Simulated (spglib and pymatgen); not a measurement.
## Zn3Cu structure problem

Zn3Cu: hexagonal, a = 5.3769 Å, b = 5.3769 Å, c = 4.2190 Å, α = 90.00°, β = 90.00°, γ = 120.00°.

### Question
Compute d for (3 2 -2) and (0 -1 1) and their interplanar angle.

### Answer
d(3 2 -2) = 0.953 Å, d(0 -1 1) = 3.127 Å, angle between normals 144.7°; both lie in the zone [0 -1 -1].

### Question
Give the spacings of the planes (223) and (0 -2 3) and the angle between them.

### Answer
d(223) = 0.972 Å, d(0 -2 3) = 1.204 Å, angle between normals 74.5°; both lie in the zone [6 -3 -2].

### Question
Compute d for (3 1 -2) and (-1 0 3) and their interplanar angle.

### Answer
d(3 1 -2) = 1.101 Å, d(-1 0 3) = 1.346 Å, angle between normals 137.7°; both lie in the zone [3 -7 1].

Coordinates from mp-972042 of the Materials Project (computed, not measured). By spglib and pymatgen, symprec 0.01 Å.
